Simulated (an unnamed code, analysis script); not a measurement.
## Easy axis and orbital moments of CoTe2 (Mattagamite)

Aim: the energy of CoTe2 (Mattagamite) against the direction of its moments, and how it hangs on mesh and method.

Program: the unnamed code. Level of theory: PBE with U = 3.5 eV on Co d, PAW set soft_2. Results are calculated unless marked as measured.

Most raw output is cut from this account.

The database entry behind the starting cell is an old determination (1938), so it need not match the best structure at ambient conditions.

In doubt: warnings of the run leave room for a lower electronic state (steps 3, 4), so energies may not be the lowest and differences between runs may mislead.

## Step 1: Starting point

It takes space group Pnnm (No. 58, orthorhombic). Conventional cell: a = 5.301 Å, b = 6.298 Å, c = 3.882 Å, α = 90.00°, β = 90.00°, γ = 90.00°. Nearest to Co lie 6 Te at 2.55 to 2.60 Å. Nearest to Te lie 3 Co at 2.55 to 2.60 Å and 1 Te at 2.92 Å. Farther neighbours and most contacts between anions are not listed.

The cell of this run holds 6 atoms, 2 of them with a starting moment; values «a cell» refer to the cell of the run in question.

## Step 2: Collinear start 1: ferro ++

The order that a run ends on hangs on its start, so several orders are typed, some in doubled cells, and the lowest is carried on. The program's own search can turn an unstable start over.

The input, input.yaml:

```yaml
crystal:
  lattice:
    - [5.301, 0.0, 0.0]
    - [0.0, 6.298, 0.0]
    - [0.0, 0.0, 3.882]
  atoms:
    - { symbol: Co, position: [0.0, 0.0, 0.0], spin: 3.0 }
    - { symbol: Co, position: [0.5, 0.5, 0.5], spin: 3.0 }
    - { symbol: Te, position: [0.22, 0.36, 0.0] }
    - { symbol: Te, position: [0.28, 0.86, 0.5] }
    - { symbol: Te, position: [0.78, 0.64, 0.0] }
    - { symbol: Te, position: [0.72, 0.14, 0.5] }
magnetization:
  spin_polarized: true
kpoints:
  mp_grid: { grid: [6, 4, 8] }
hamiltonian:
  xc: pbe
  hubbard: { sites: [{ species: Co, l: d, u_eff: 3.5 }] }
scf:
  occupations: { method: fermi_dirac, width: 0.05 }
  max_iter: 120
  convergence: { dr2_threshold: 1.0e-08 }
output:
  write_density: true
  write_potential: true
  elf: true
  volumetric_format: npy
```

Command:

```
$ dft run input.yaml --threads 2 --pin off --max-ram 8192MiB --backend cpu --events-out ev --progress --plain --runs-dir out
```

Wall time 6.3 min (2 threads of Arm Neoverse V1, shared host); peak memory 1.9 GiB; 12 min of CPU time.

It ends ferromagnetic, with 1.27 μB on the largest site.

## Step 3: Collinear start 2: antiferro +-

The density is converged from the given moments; the state reached depends on that start.

input.yaml, the sections that differ from step 2:

```yaml
crystal:
  lattice:
    - [5.301, 0.0, 0.0]
    - [0.0, 6.298, 0.0]
    - [0.0, 0.0, 3.882]
  atoms:
    - { symbol: Co, position: [0.0, 0.0, 0.0], spin: 3.0 }
    - { symbol: Co, position: [0.5, 0.5, 0.5], spin: -3.0 }
    - { symbol: Te, position: [0.22, 0.36, 0.0] }
    - { symbol: Te, position: [0.28, 0.86, 0.5] }
    - { symbol: Te, position: [0.78, 0.64, 0.0] }
    - { symbol: Te, position: [0.72, 0.14, 0.5] }
# magnetization, kpoints, hamiltonian, scf: as in step 2
# output: removed
```

It took 5.8 min on 2 threads; peak memory 1.5 GiB; 12 min of CPU time.

It ends antiferromagnetic, with 1.22 μB on the largest site.

## Step 4: Collinear start 3: antiferro q=(1/2,1/2,0) +-+-

A self-consistent run from these starting moments shows which magnetic state they lead to.

input.yaml, the sections that differ from step 3:

```yaml
crystal:
  lattice:
    - [10.602, 0.0, 0.0]
    - [5.301, 6.298, 0.0]
    - [0.0, 0.0, 3.882]
  atoms:
    - { symbol: Co, position: [0.0, 0.0, 0.0], spin: 3.0 }
    - { symbol: Co, position: [0.5, 0.0, 0.0], spin: -3.0 }
    - { symbol: Co, position: [0.0, 0.5, 0.5], spin: 3.0 }
    - { symbol: Co, position: [0.5, 0.5, 0.5], spin: -3.0 }
    - { symbol: Te, position: [0.93, 0.36, 0.0] }
    - { symbol: Te, position: [0.43, 0.36, 0.0] }
    - { symbol: Te, position: [0.71, 0.86, 0.5] }
    - { symbol: Te, position: [0.21, 0.86, 0.5] }
    - { symbol: Te, position: [0.07, 0.64, 0.0] }
    - { symbol: Te, position: [0.57, 0.64, 0.0] }
    - { symbol: Te, position: [0.29, 0.14, 0.5] }
    - { symbol: Te, position: [0.79, 0.14, 0.5] }
kpoints:
  mp_grid: { grid: [4, 4, 7] }
# magnetization, hamiltonian, scf: as in step 3
```

Run time: 14 min. Hardware: 2 threads; peak memory 3 GiB; 27 min of CPU time.

It ends antiferromagnetic, with 1.29 μB on the largest site.

## Step 5: Collinear start 4: antiferro q=(1/2,1/2,1/2) +-+-

This run holds the same structure in another cell (c 3.882 → 6.570 Å, α 90.0 → 58.7°, β 90.0 → 36.2°).

input.yaml, the sections that differ from step 4:

```yaml
crystal:
  lattice:
    - [10.602, 0.0, 0.0]
    - [5.301, 6.298, 0.0]
    - [5.301, 0.0, 3.882]
  atoms:
    - { symbol: Co, position: [0.0, 0.0, 0.0], spin: 3.0 }
    - { symbol: Co, position: [0.5, 0.0, 0.0], spin: -3.0 }
    - { symbol: Co, position: [0.75, 0.5, 0.5], spin: 3.0 }
    - { symbol: Co, position: [0.25, 0.5, 0.5], spin: -3.0 }
    - { symbol: Te, position: [0.93, 0.36, 0.0] }
    - { symbol: Te, position: [0.43, 0.36, 0.0] }
    - { symbol: Te, position: [0.46, 0.86, 0.5] }
    - { symbol: Te, position: [0.96, 0.86, 0.5] }
    - { symbol: Te, position: [0.07, 0.64, 0.0] }
    - { symbol: Te, position: [0.57, 0.64, 0.0] }
    - { symbol: Te, position: [0.04, 0.14, 0.5] }
    - { symbol: Te, position: [0.54, 0.14, 0.5] }
kpoints:
  mp_grid: { grid: [5, 5, 10] }
# magnetization, hamiltonian, scf: as in step 4
```

Wall time 25 min (2 threads); peak memory 5.9 GiB.

The run was cut off at the time left to it in the session, and no result is taken from it.

## Step 6: The collinear states

```
                 typed order  atoms        final state  energy (meV/atom)  largest moment (μB)
                    ferro ++      6      ferromagnetic               0.00                 1.27
                antiferro +-      6  antiferromagnetic              49.36                 1.22
antiferro q=(1/2,1/2,0) +-+-     12  antiferromagnetic              40.15                 1.29
```

The session goes on from the lowest state with moments found, typed ferro ++.

Spin moment in the atom's sphere by atom:

```
atom  spin moment in the atom's sphere (μB)
 Co1                                   1.27
 Co2                                   1.27
 Te3                                  -0.07
 Te4                                  -0.07
 Te5                                  -0.07
 Te6                                  -0.07
```

Tables count atoms from 1; parts of the log count from 0.

## Step 7: The same state on a denser mesh

Levels at the Fermi energy are partly filled, so moments and energy differences can hang on the k-mesh, and the state is solved again on a denser one.

input.yaml, the sections that differ from step 5:

```yaml
crystal:
  lattice:
    - [5.301, 0.0, 0.0]
    - [0.0, 6.298, 0.0]
    - [0.0, 0.0, 3.882]
  atoms:
    - { symbol: Co, position: [0.0, 0.0, 0.0], spin: 1.27 }
    - { symbol: Co, position: [0.5, 0.5, 0.5], spin: 1.27 }
    - { symbol: Te, position: [0.22, 0.36, 0.0] }
    - { symbol: Te, position: [0.28, 0.86, 0.5] }
    - { symbol: Te, position: [0.78, 0.64, 0.0] }
    - { symbol: Te, position: [0.72, 0.14, 0.5] }
kpoints:
  mp_grid: { grid: [7, 6, 10] }
basis:
  ecutwfc: 420.0
checkpoint:
  read: start
  write: ck
  compress: false
  write_wavefunctions: false
  write_every: 100000
# magnetization, hamiltonian, scf: as in step 5
```

Command:

```
$ dft run input.yaml --threads 4 --pin off --max-ram 16384MiB --backend cpu --events-out ev --progress --plain --runs-dir out
```

Wall time 26 s (4 threads); peak memory 1.4 GiB; 1.7 min of CPU time.

Spin moment in the atom's sphere by atom:

```
atom  spin moment in the atom's sphere (μB)
 Co1                                   1.27
 Co2                                   1.27
 Te3                                  -0.07
 Te4                                  -0.07
 Te5                                  -0.07
 Te6                                  -0.07
```

The run ends ferromagnetic, with a net moment of 2.00 μB a cell.

The folder named start holds the saved collinear state.

## Step 8: Moments along [001], mesh 5×5×7

Spin–orbit coupling ties the moments to the lattice. One self-consistent run is made for each direction, alike in all else, and the energies are subtracted.

input.yaml, the sections that differ from step 7:

```yaml
crystal:
  lattice:
    - [5.301, 0.0, 0.0]
    - [0.0, 6.298, 0.0]
    - [0.0, 0.0, 3.882]
  atoms:
    - { symbol: Co, position: [0.0, 0.0, 0.0], spin: 1.27, spin_axis: [0.0, 0.0, 1.0] }
    - { symbol: Co, position: [0.5, 0.5, 0.5], spin: 1.27, spin_axis: [0.0, 0.0, 1.0] }
    - { symbol: Te, position: [0.22, 0.36, 0.0] }
    - { symbol: Te, position: [0.28, 0.86, 0.5] }
    - { symbol: Te, position: [0.78, 0.64, 0.0] }
    - { symbol: Te, position: [0.72, 0.14, 0.5] }
kpoints:
  mp_grid: { grid: [5, 5, 7] }
magnetization:
  noncollinear: true
  spin_orbit: true
output:
  hubbard: { sites: [{ species: Co, l: d }] }
# hamiltonian, scf, basis, checkpoint: as in step 7
```

Command:

```
$ dft run input.yaml --threads 2 --pin off --max-ram 8192MiB --backend cpu --events-out ev --progress --plain --runs-dir out
```

The job ended after 2.8 min (2 threads; peak memory 1.8 GiB).

It ends ferromagnetic, with 1.28 μB on the largest site. The orbital moment of Co no. 1 has a size of 0.15 μB.

Orbital moment of the d or f shell by atom:

```
atom  x (μB)  y (μB)  z (μB)   size
 Co1   0.000   0.000   0.147  0.147
 Co2   0.000   0.000   0.147  0.147
```

## Step 9: Moments along [100], mesh 5×5×7

Edit input.yaml of step 8 so:

```diff
@@ -6,4 +6,4 @@
   atoms:
-    - { symbol: Co, position: [0.0, 0.0, 0.0], spin: 1.27, spin_axis: [0.0, 0.0, 1.0] }
-    - { symbol: Co, position: [0.5, 0.5, 0.5], spin: 1.27, spin_axis: [0.0, 0.0, 1.0] }
+    - { symbol: Co, position: [0.0, 0.0, 0.0], spin: 1.27, spin_axis: [1.0, 0.0, 0.0] }
+    - { symbol: Co, position: [0.5, 0.5, 0.5], spin: 1.27, spin_axis: [1.0, 0.0, 0.0] }
     - { symbol: Te, position: [0.22, 0.36, 0.0] }
```

Run time: 3.2 min. Hardware: 2 threads; peak memory 1.8 GiB.

It ends canted ferromagnetic, with 1.27 μB on the largest site, 0.0622 meV from the first direction. The moments turned 3.3° off the typed direction. The orbital moment of Co no. 1 has a size of 0.10 μB.

## Step 10: Moments along [010], mesh 5×5×7

Edit input.yaml of step 9 so:

```diff
@@ -6,4 +6,4 @@
   atoms:
-    - { symbol: Co, position: [0.0, 0.0, 0.0], spin: 1.27, spin_axis: [1.0, 0.0, 0.0] }
-    - { symbol: Co, position: [0.5, 0.5, 0.5], spin: 1.27, spin_axis: [1.0, 0.0, 0.0] }
+    - { symbol: Co, position: [0.0, 0.0, 0.0], spin: 1.27, spin_axis: [0.0, 1.0, 0.0] }
+    - { symbol: Co, position: [0.5, 0.5, 0.5], spin: 1.27, spin_axis: [0.0, 1.0, 0.0] }
     - { symbol: Te, position: [0.22, 0.36, 0.0] }
```

Run time: 3.6 min. Hardware: 2 threads; peak memory 1.8 GiB; 7.1 min of CPU time.

It ends canted ferromagnetic, with 1.27 μB on the largest site, -0.0131 meV from the first direction. The orbital moment of Co no. 1 has a size of 0.12 μB.

## Step 11: Moments along [001], mesh 7×6×10

The anisotropy is a small difference of large sums over k, so the mesh is changed to 7×6×10.

input.yaml, the sections that differ from step 10:

```yaml
crystal:
  lattice:
    - [5.301, 0.0, 0.0]
    - [0.0, 6.298, 0.0]
    - [0.0, 0.0, 3.882]
  atoms:
    - { symbol: Co, position: [0.0, 0.0, 0.0], spin: 1.27, spin_axis: [0.0, 0.0, 1.0] }
    - { symbol: Co, position: [0.5, 0.5, 0.5], spin: 1.27, spin_axis: [0.0, 0.0, 1.0] }
    - { symbol: Te, position: [0.22, 0.36, 0.0] }
    - { symbol: Te, position: [0.28, 0.86, 0.5] }
    - { symbol: Te, position: [0.78, 0.64, 0.0] }
    - { symbol: Te, position: [0.72, 0.14, 0.5] }
kpoints:
  mp_grid: { grid: [7, 6, 10] }
# hamiltonian, scf, basis, magnetization, output, checkpoint: as in step 10
```

The job ended after 7.1 min (2 threads; peak memory 3.4 GiB; 14 min of CPU time).

It ends ferromagnetic, with 1.28 μB on the largest site. The orbital moment of Co no. 1 has a size of 0.14 μB.

## Step 12: Moments along [001], mesh 10×8×13

The anisotropy is a small difference of large sums over k, so the mesh is changed to 10×8×13.

Edit input.yaml of step 11 so:

```diff
@@ -13,3 +13,3 @@
 kpoints:
-  mp_grid: { grid: [7, 6, 10] }
+  mp_grid: { grid: [10, 8, 13] }
 hamiltonian:
```

The job ended after 18 min (2 threads; peak memory 6.3 GiB; 36 min of CPU time).

It ends ferromagnetic, with 1.28 μB on the largest site. The orbital moment of Co no. 1 has a size of 0.15 μB.

The spin–orbit runs not shown (4) differ from those above in the direction alone.

## Step 13: Analysis

Directions (Cartesian, up to a sign that does not matter): [001] = (0, 0, 1); [100] = (1, 0, 0); [010] = (0, 1, 0).

Energies by direction:

```
         method  basis     mesh  smearing (eV)  E [001] (meV/cell)  E [100] (meV/cell)  E [010] (meV/cell)  cost of the runs that converged (core minutes)
self-consistent    PAW    5x5x7           0.05                   0              0.0622             -0.0131                                              19
self-consistent    PAW   7x6x10           0.05                   0              0.5173              0.8409                                           48.29
self-consistent    PAW  10x8x13           0.05                   0              0.7587              0.9293                                           114.7
```

Atoms are numbered from 1 in the order of the input (the log counts from 0); those that repeat these sizes, with either sign, are left out. Spin and orbital moments of the d and f shells:

```
         method  basis     mesh  direction      atom  shell spin along it (μB)  orbital moment along it (μB)
self-consistent    PAW    5x5x7      [001]  Co no. 1                     1.279                        0.1474
self-consistent    PAW    5x5x7      [100]  Co no. 1                     1.273                        0.1028
self-consistent    PAW    5x5x7      [010]  Co no. 1                     1.275                         0.116
self-consistent    PAW   7x6x10      [001]  Co no. 1                     1.278                        0.1441
self-consistent    PAW   7x6x10      [100]  Co no. 1                     1.273                        0.1031
self-consistent    PAW   7x6x10      [010]  Co no. 1                     1.274                         0.115
self-consistent    PAW  10x8x13      [001]  Co no. 1                      1.28                         0.146
self-consistent    PAW  10x8x13      [100]  Co no. 1                     1.274                        0.1025
self-consistent    PAW  10x8x13      [010]  Co no. 1                     1.275                        0.1148
```

## Step 14: Outcome

```
easy direction among those tried, spin–orbit part        : not resolved
hardest less easiest direction, mesh 10x8x13             : 0.929 meV a cell of 6 atoms
orbital moment of Co no. 1 along its axis, moments [001] : 0.146 μB
```

In words: The easy direction is not settled; the finest level favours [001], by 0.929 meV a cell against the hardest one tried, on the mesh 10x8x13. The levels disagree on the spin–orbit part's easy direction. E([100]) − E([001]) runs from 0.0622 to 0.759 meV over the levels, while their cost spans 19 to 115 core minutes. On Co no. 1 the orbital moment's part along the typed axis, for moments [001], is parallel to the spin, 11 % of it. Under a U each direction can settle in its own orbital filling, and a small difference of fillings would enter these energies unseen. Only a few collinear orders of small cells were compared at the start, and the real order can be another. Magnetic dipole terms are not in these energies. Point dipoles of the size of the site spins, for a spherical sample, add 0.0029 meV for «[100]» and 0.0028 meV for «[010]» against «[001]», which leaves the lowest direction as it is. The state has partly filled levels, and there a U can create or enlarge moments. Energies are free energies at a smearing of 0.05 eV, and with partly filled levels differences shift, at times strongly, as the smearing goes to zero.

[Logs and program files are shortened in this print: banners, set-up blocks, solver, clock and traceback lines can be left out without a mark of their own.]

[Logs are printed without paths, hosts, clocks, repeated set-up lines and the standing remarks that a program may print on its own settings, such as how far it seeks lower states.]

[Hosts, paths, dates, database ids (printed as entryN), source tags and the programs' standing remarks are cut or masked in the printed files.]
